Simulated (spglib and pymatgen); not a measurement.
Space group P-1 (No. 2); a = 4.0756 Å, b = 4.6595 Å, c = 5.4054 Å, α = 92.28°, β = 90.18°, γ = 114.89°

```csv
atom,site,symmetry,x,y,z
H,2i,1,0.0721,0.0137,0.7506
Au,1c,-1,0.0000,0.5000,0.0000
Au,1h,-1,0.5000,0.5000,0.5000
O,2i,1,0.2407,0.2788,0.7978
O,2i,1,0.0464,0.2778,0.2973
```

Question: List the strongest reflections for neutron radiation (λ = 1.5401 Å).

Answer: Simulated powder pattern, neutron, λ = 1.5401 Å (kinematic, ideal powder, no thermal factors, coherent scattering alone; the 30 strongest lines at most, above 1 %, up to 2θ = 90°):

| 2θ (°) | I/Imax (%) | hkl |
|---|---|---|
| 21.02 | 100 | (010) |
| 29.55 | 20 | (101) |
| 29.78 | 23 | (-1 1 1) |
| 38.50 | 24 | (110) |
| 38.72 | 13 | (0 -1 2) |
| 39.18 | 24 | (1 -2 0) |
| 42.72 | 38 | (111) |
| 43.31 | 32 | (-1 2 1) |
| 52.75 | 16 | (112) |
| 53.21 | 18 | (-1 2 2) |
| 53.84 | 51 | (0 -2 2) |
| 56.29 | 15 | (-1 0 3) |
| 56.47 | 30 | (022) |
| 56.57 | 15 | (1 -1 3) |
| 57.36 | 11 | (103) |
| 60.63 | 15 | (1 2 -1) |
| 61.34 | 13 | (202) |
| 61.48 | 13 | (1 -3 1) |
| 61.86 | 14 | (-2 2 2) |
| 62.73 | 14 | (210) |
| 64.00 | 16 | (2 -3 0) |
| 64.70 | 15 | (2 1 -1) |
| 66.01 | 13 | (2 -3 1) |
| 72.14 | 11 | (-3 1 1) |
| 72.68 | 13 | (3 -2 1) |
| 74.27 | 10 | (203) |
| 74.70 | 32 | (014) |
| 77.86 | 12 | (032) |
| 79.29 | 22 | (-3 0 1) |
| 80.68 | 18 | (3 -3 1) |

Structure: Materials Project mp-996998, relaxed with DFT. Worked out with spglib and pymatgen to 0.01 Å.
